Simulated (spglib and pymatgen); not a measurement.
# ZnAs$_{2}$ in P2₁/c

Space group P2₁/c (No. 14); a = 9.263 Å, b = 7.694 Å, c = 8.024 Å, α = 90.00°, β = 102.50°, γ = 90.00°

```csv
atom,site,symmetry,x,y,z
Zn,4e,1,0.0818,0.7495,0.3948
Zn,4e,1,0.3891,0.1012,0.2224
As,4e,1,0.3852,0.4245,0.2192
As,4e,1,0.2380,0.0126,0.4325
As,4e,1,0.2434,0.4914,0.4361
As,4e,1,0.0667,0.2554,0.3921
```

**Question.** What layers does a cut along (001) meet, and what is the surface unit cell?

**Answer.** Surface mesh 7.694 Å × 9.263 Å, angle 90.0°, area 71.28 Å². The stacking repeats (up to a lateral shift) every 7.834 Å. Layers (atoms within 0.1 Å grouped), per mesh:

| layer | height (Å) | atoms | gap to next (Å) |
|---|---|---|---|
| 1 | 0.01 | As2 | 0.32 |
| 2 | 0.33 | Zn As | 0.89 |
| 3 | 1.23 | As Zn | 0.46 |
| 4 | 1.69 | Zn As | 0.89 |
| 5 | 2.58 | As Zn | 0.32 |
| 6 | 2.90 | As2 | 1.03 |
| 7 | 3.93 | As2 | 0.32 |
| 8 | 4.25 | Zn As | 0.89 |
| 9 | 5.15 | As Zn | 0.46 |
| 10 | 5.60 | Zn As | 0.89 |
| 11 | 6.50 | As Zn | 0.32 |
| 12 | 6.82 | As2 | 1.03 |

The structure is the DFT-relaxed one (GGA, GGA+U or r2SCAN) of Materials Project entry mp-7262. (spglib and pymatgen; tolerance 0.01 Å.)
